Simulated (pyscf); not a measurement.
Structures and frequencies: ωB97X-D3(BJ)/def2-SVP in PySCF.

### Question
How much does it cost (ΔH, 298 K, ωB97M-D3(BJ)/def2-TZVP) to split H₃C–Sn(CH₃)(CH₃)–CH₃ at its C–Sn bond into CH₃• + H₃C–Sn•(CH₃)–CH₃?

### Answer
C–Sn to CH₃• + H₃C–Sn•(CH₃)–CH₃: 69.2 kcal/mol. The 7 functionals that were run give +62.8 (r²SCAN) to +73.3 kcal/mol (ωB97X-D3(BJ)). Other isomers of H₃C–Sn•(CH₃)–CH₃ were not searched in full and may lie lower. Elements past Kr carry the def2 core potentials, without spin-orbit coupling.
